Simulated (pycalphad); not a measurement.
Source of the numbers: pycalphad with the COST 507 light-alloy database (1999); pressure 1 atm. The database dates from 1999; later assessments differ in places, in temperatures and in the compounds included. Kinetics are ignored, which matters at the lower temperatures.

**Question.** How does the equilibrium phase assembly of Mg-0.51Cu-3.37Zn (at.%) change on cooling from 777 °C to 77 °C?

**Answer.** 
```
T (°C)                 phases above                 phases below
------  ---------------------------  ---------------------------
618.8                        liquid                 hcp + liquid
433.5                  hcp + liquid     hcp + LAVES_C15 + liquid
405.0      hcp + LAVES_C15 + liquid  hcp + LAVES_C15 + LAVES_C36
380.1   hcp + LAVES_C15 + LAVES_C36              hcp + LAVES_C36
245.7               hcp + LAVES_C36       hcp + LAVES_C36 + MGZN
```
Changes were sought between steps of 20 K, so a narrower field can be missed.

Database names, with the compositions (at.%) that they take in these runs: LAVES_C15: Zn 44 Mg 34 Cu 22; LAVES_C36: Zn 49-54 Mg 33 Cu 13-17; MGZN: Mg 48 Zn 46 Cu 6.
